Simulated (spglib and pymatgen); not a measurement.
The cell below is in an arbitrary setting: basis, origin, orientation and order of atoms are not standard.

```
CsNd(WO4)2
1.0
   -4.87627     0.00000     5.86952
   11.03804     0.00000     0.00000
    0.64275     5.50408     5.86952
Cs Nd O W
2 2 16 4
Cartesian
 -2.56869   2.82095   7.03597
  5.38847   1.67522   4.10121
 -0.13055   2.53034   4.10121
  2.95033   1.96584   7.03597
  6.06096   0.36778   1.46632
 -0.60670   4.31410   8.88188
  3.42648   0.18207   2.25530
  0.49477   3.29419   6.35270
 -3.68759   0.18207   5.94712
  3.78732   3.83260   5.74350
  2.32501   1.20198   4.78448
  2.11334   3.83260   8.32844
  5.40589   3.29419   7.71924
  0.70643   0.66357   2.80874
 -3.24118   4.12839   9.67086
 -0.96754   0.66357   5.39368
  9.59225   0.36778   0.86658
  6.50736   4.31410   5.19006
  8.45192   1.20198   3.41794
  4.26557   4.12839  10.27060
 -1.73619   5.06485  10.15374
  0.70194   4.93540   7.21898
  2.76058   5.06485   9.78772
  5.19872   4.93540   6.85296
```

Question: Reduce this cell to its standard setting and name the space group.

Answer: Monoclinic, point group 2/m, Pearson symbol mS48; the primitive cell holds 24 atoms. Sites, in one of the equivalent choices of origin:

Space group C2/c (No. 15); a = 11.0380 Å, b = 11.0082 Å, c = 7.6308 Å, α = γ = 90.00°, β = 129.72°

| atom | site | symmetry | x | y | z |
|---|---|---|---|---|---|
| Cs | 4e | 2 | 0.0000 | 0.1980 | 0.7500 |
| Nd | 4e | 2 | 0.0000 | 0.2244 | 0.2500 |
| W | 8f | 1 | 0.1899 | 0.4941 | 0.2188 |
| O | 8f | 1 | 0.3167 | 0.0623 | 0.0645 |
| O | 8f | 1 | 0.2739 | 0.3450 | 0.3664 |
| O | 8f | 1 | 0.0215 | 0.3939 | 0.4702 |
| O | 8f | 1 | 0.1374 | 0.0792 | 0.1989 |

Coordinates from mp-1213150 of the Materials Project (computed, not measured). Analysis: spglib and pymatgen, 0.01 Å.
